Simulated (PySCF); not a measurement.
SMILES [F][SnH]([Br])[F], singlet at its PBE0/def2-SVP optimised geometry (Å):

```
5

Sn    -0.5864    -0.6805     0.0000
F     -1.0234    -1.4439     1.7091
F      1.3353    -0.6805     0.0000
Br    -1.3353     1.6558     0.0000
H     -1.1799    -1.6558    -1.2546
```

Calculation: PBE0/def2-TZVP, def2 effective core potentials past Kr (PySCF). The core electrons that the potentials of Sn replace are not part of the density.

Map of the log10 of the electron density (e/bohr³), floored at −4 on the plane z = 1.2 Å:

```
|                           |
|      ......               |
|     .:::::::.             |
|    .:--==---:.            |
|   .:-==++==--:.           |
|  .:-=++**++=-:.           |
|  .:-=+*****+=-:.          |
|  .-=+**##**+=-:.          |
|  :-=+**##**+=-:.          |
|  .-=++*****+=-:..         |
|  .:-=+****++=-::..        |
|  .:-==++++++=--::::.      |
|   .:-==+++++==-----:.     |
|   .:--=++++++======-:     |
|    :-==+****++++++=-:.    |
|    :-=+*###**+++++==:.    |
|    :-+*#%%%#*+++++=-:.    |
|    :-+#%@@@#*+==+==-:.    |
|    :-+#%@@@#*+====-:.     |
|    :-+*%%@%#+=----:.      |
|    .-=+*###*+-:::..       |
|     :-=++*+==-:.          |
|     .:--===-:.            |
|       .:::::.             |
|         ...               |
|                           |
|                           |
```
Scale: ten equal steps from -4.00 (start of ' ') to -0.340 (end of '@'), in the order ' .:-=+*#%@'; x runs from -4.00 to 4.00, y from -4.00 (bottom) to 4.00 (top).
